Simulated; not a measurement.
The cell below is in an arbitrary setting: basis, origin, orientation and order of atoms are not standard.

```
CELL_PARAMETERS angstrom
     -3.11533     2.48828    -7.83313
      0.69358     1.07393     3.35282
      0.44000     2.27496    -2.73985
ATOMIC_POSITIONS crystal
  Cd 0.36471 0.52622 0.71850
  O  0.61471 0.52622 0.71850
```

Q: Find the space group, the conventional cell and the occupied Wyckoff positions.

A: Cubic, point group -43m, Pearson symbol cF8, zinc blende structure; the primitive cell holds 2 atoms. Sites, in one of the equivalent choices of origin:

Space group F-43m (No. 216); a = b = c = 5.0746 Å, α = β = γ = 90.00°

| atom | site | symmetry | x | y | z |
|---|---|---|---|---|---|
| O | 4d | -43m | 0.7500 | 0.7500 | 0.7500 |
| Cd | 4a | -43m | 0.0000 | 0.0000 | 0.0000 |

Relaxed structure: HSE06, not spin-polarised, no dispersion term. These elements were put into this structure type; it need not be a real phase. By spglib and pymatgen, symprec 0.01 Å.
